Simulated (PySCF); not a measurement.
## A small calculation by hand: oscillator strength and radiative lifetime

2,3-dichlorobuta-1,3-diene (C₄H₄Cl₂), SMILES C=C(Cl)C(=C)Cl.

Geometry optimised at B3LYP-D3(BJ)/def2-SVP. The values are those of a single conformer.

TDA-PBE/def2-SVPD run with PySCF puts the first singlet state with f over 0.02 at 5.34 eV (vertical), with the transition dipole (-1.562, -0.146, 0.000) in atomic units.

**Question.** Find the oscillator strength, the wavelength and the radiative lifetime that this transition would have in vacuum if emission retraced absorption.

**Answer.** 
|μ|² = 2.4612 au, so |μ| = 3.99 D. ΔE = 5.34/27.211 = 0.1962 hartree. f = (2/3) ΔE |μ|² = 0.322 (the program prints 0.322).
λ = 1239.84/5.34 = 232 nm; ν = 43070 cm⁻¹.
Einstein's coefficient A = 0.6670 ν² f s⁻¹ (ν in cm⁻¹) = 4.0e8 s⁻¹, so τ = 1/A = 2.5 ns. This state is S4; the lower singlets have f = 0.000, 0.000, 0.000. The figure is the radiative limit of this one transition; relaxation, internal conversion, crossing to triplets and a medium change what is measured.
